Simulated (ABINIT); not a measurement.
**Convergence series on Na2S (Fm-3m, 3 atoms in the cell)**

```
CELL_PARAMETERS angstrom
      0.00000     3.24980     3.24980
      3.24980     0.00000     3.24980
      3.24980     3.24980     0.00000
ATOMIC_POSITIONS crystal
  Na 0.25000 0.25000 0.25000
  Na 0.75000 0.75000 0.75000
  S  0.00000 0.00000 0.00000
```

Method: PBE, PAW (JTH v2.0 PBE PAW) (plane waves; ABINIT).

The starting cell comes from a database of computed structures (which also holds hypothetical and non-ambient phases and stackings), without a prior relaxation at this level. Its lattice was rescaled by a random factor within 2.5 % of one.

Held fixed: pseudos = [Na.GGA_PBE-JTH.xml, S.GGA_PBE-JTH.xml]; pawxcdev = 0; occopt = 3; tsmear = 0.05 eV; ngkpt = 8 8 8; nshiftk = 1; shiftk = 0 0 0; potentials = JTH v2.0 PBE PAW; nband = 17; kptopt = 1; nstep = 60; toldfe = 1e-09 Ha. Moved along with it: pawecutdg.

ΔF is the free energy per atom less that of the last row (1633 eV).

| ecut | ΔF (meV/atom) | pressure (GPa) | gap on the mesh (eV) | plane waves | iterations | rough core time (s) |
|---|---|---|---|---|---|---|
| 327 eV | 1338.5 | -46.38 | 2.523 | 932 | 11 | 20 |
| 408 eV | (withheld) | -7.18 | 2.536 | 1304 | 11 | 20 |
| 490 eV | 75.8 | 0.65 | 2.531 | 1719 | 11 | 30 |
| 571 eV | 66.8 | 0.84 | 2.532 | 2148 | 11 | 30 |
| 653 eV | 46.9 | 0.22 | 2.530 | 2640 | 10 | 60 |
| 735 eV | (withheld) | 0.33 | 2.530 | 3122 | 11 | 80 |
| 816 eV | 9.9 | 0.74 | 2.529 | 3665 | 11 | 80 |
| 925 eV | 3.9 | 1.12 | 2.529 | 4405 | 11 | 80 |
| 1061 eV | 3.3 | 1.18 | 2.529 | 5403 | 11 | 80 |
| 1225 eV | 1.75 | 1.11 | 2.529 | 6702 | 11 | 100 |
| 1415 eV | 0.20 | 1.15 | 2.529 | 8372 | 11 | 200 |
| 1633 eV | 0.00 | 1.19 | 2.529 | 10312 | 11 | 200 |

Q: Fill in the missing entries.

A: 
- 408 eV, ΔF (meV/atom): 204.7
- 735 eV, ΔF (meV/atom): 23.7
